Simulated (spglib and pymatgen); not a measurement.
Space group P2₁ (No. 4); a = 6.816 Å, b = 7.615 Å, c = 10.345 Å, α = γ = 90.00°, β = 91.17°

```csv
atom,site,symmetry,x,y,z
Tb,2a,1,0.7158,0.4974,0.5022
Tl,2a,1,0.1824,0.2191,0.9925
P,2a,1,0.3097,0.7269,0.2062
P,2a,1,0.1854,0.5089,0.3253
Se,2a,1,0.0999,0.9377,0.2321
Se,2a,1,0.9095,0.4146,0.2440
Se,2a,1,0.4323,0.3054,0.6711
Se,2a,1,0.3482,0.6336,0.0140
Se,2a,1,0.1287,0.6329,0.5154
Se,2a,1,0.4214,0.3098,0.3313
```

Task: Expand the sites to the full conventional cell.

Result: 20 atoms, in fractional coordinates:

| atom | x | y | z |
|---|---|---|---|
| Tb | 0.2842 | 0.9974 | 0.4978 |
| Tb | 0.7158 | 0.4974 | 0.5022 |
| Tl | 0.1824 | 0.2191 | 0.9925 |
| Tl | 0.8176 | 0.7191 | 0.0075 |
| P | 0.3097 | 0.7269 | 0.2062 |
| P | 0.6903 | 0.2269 | 0.7938 |
| P | 0.1854 | 0.5089 | 0.3253 |
| P | 0.8146 | 0.0089 | 0.6747 |
| Se | 0.0999 | 0.9377 | 0.2321 |
| Se | 0.9001 | 0.4377 | 0.7679 |
| Se | 0.0905 | 0.9146 | 0.7560 |
| Se | 0.9095 | 0.4146 | 0.2440 |
| Se | 0.4323 | 0.3054 | 0.6711 |
| Se | 0.5677 | 0.8054 | 0.3289 |
| Se | 0.3482 | 0.6336 | 0.0140 |
| Se | 0.6518 | 0.1336 | 0.9860 |
| Se | 0.1287 | 0.6329 | 0.5154 |
| Se | 0.8713 | 0.1329 | 0.4846 |
| Se | 0.4214 | 0.3098 | 0.3313 |
| Se | 0.5786 | 0.8098 | 0.6687 |

Structure: Materials Project mp-1105141, relaxed with DFT. Worked out with spglib and pymatgen to 0.01 Å.
